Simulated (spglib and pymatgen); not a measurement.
# HgPd₃ in I4/mmm

```cif
data_Hg2Pd6
_chemical_formula_sum 'Hg2 Pd6'
_space_group_name_H-M_alt 'I4/mmm'
_space_group_IT_number 139
_space_group_name_Hall '-I 4 2'
_cell_length_a 4.01578
_cell_length_b 4.01578
_cell_length_c 8.05735
_cell_angle_alpha 90.000
_cell_angle_beta 90.000
_cell_angle_gamma 90.000
loop_
_atom_site_label
_atom_site_type_symbol
_atom_site_symmetry_multiplicity
_atom_site_Wyckoff_symbol
_atom_site_fract_x
_atom_site_fract_y
_atom_site_fract_z
_atom_site_occupancy
Hg1 Hg 2 a 0.00000 0.00000 0.00000 1
Pd1 Pd 4 d 0.00000 0.50000 0.25000 1
Pd2 Pd 2 b 0.00000 0.00000 0.50000 1
```

Question: What layers does a cut along (001) meet, and what is the surface unit cell?

Answer: Surface mesh 4.016 Å × 4.016 Å, angle 90.0°, area 16.13 Å². The stacking repeats (up to a lateral shift) every 4.029 Å. Layers (atoms within 0.1 Å grouped), per mesh:

```
layer  height (Å)  atoms  gap to next (Å)
-----  ----------  -----  ---------------
1            0.00  Hg Pd             2.01
2            2.01    Pd2             2.01
```

Coordinates from mp-1184658 of the Materials Project (computed, not measured). By spglib and pymatgen, symprec 0.01 Å.
